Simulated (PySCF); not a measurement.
Input for PySCF: R-HF/STO-3G on AlF, 2S+1 = 1, a spin state set in the input, which need not be the lowest, a point of a bond scan (R = 1.627 Å).

```python
from pyscf import gto, scf, dft, mp
from pyscf.data.elements import chemcore

mol = gto.M(
    atom='''
    F     0.00000000    0.00000000    0.00000000
    Al    0.00000000    0.00000000    1.62715500
    ''',
    basis='sto-3g',
    charge=0, spin=0, verbose=3, max_memory=1800)
mf = scf.RHF(mol)
mf.conv_tol = 1e-8
mf.max_cycle = 100
mf.kernel()
if not mf.converged:
    mf = mf.newton().run(mf.mo_coeff, mf.mo_occ)
```

It printed:

```
converged SCF energy = -337.04253108707
```

The calculation finished and met its thresholds.

Cost: roughly 0.14 core-seconds.
